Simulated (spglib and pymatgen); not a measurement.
```cif
data_Au4Ce8P12
_chemical_formula_sum 'Ce8 P12 Au4'
_space_group_name_H-M_alt 'Pnma'
_space_group_IT_number 62
_space_group_name_Hall '-P 2ac 2n'
_cell_length_a 7.73889
_cell_length_b 4.19836
_cell_length_c 16.12556
_cell_angle_alpha 90.000
_cell_angle_beta 90.000
_cell_angle_gamma 90.000
loop_
_atom_site_label
_atom_site_type_symbol
_atom_site_symmetry_multiplicity
_atom_site_Wyckoff_symbol
_atom_site_fract_x
_atom_site_fract_y
_atom_site_fract_z
_atom_site_occupancy
Ce1 Ce 4 c 0.23679 0.25000 0.52456 1
Ce2 Ce 4 c 0.10114 0.25000 0.79541 1
P1 P 4 c 0.11555 0.75000 0.41175 1
P2 P 4 c 0.20238 0.25000 0.20082 1
P3 P 4 c 0.03085 0.25000 0.09409 1
Au1 Au 4 c 0.00910 0.25000 0.35013 1
```

Task: Decompose the zone-centre vibrations into irreducible representations and say which are IR or Raman active.

Result: Point group mmm, 24 atoms in the primitive cell, 72 modes. Γ = 12Ag + 6B1g + 12B2g + 6B3g + 6Au + 12B1u + 6B2u + 12B3u. Acoustic: B1u + B2u + B3u. IR active: 11B1u + 5B2u + 11B3u. Raman active: 12Ag + 6B1g + 12B2g + 6B3g. Silent: 6Au. (Labels as in phonopy's character tables, standard setting.)

Coordinates from mp-628664 of the Materials Project (computed, not measured). By spglib and pymatgen, symprec 0.01 Å.
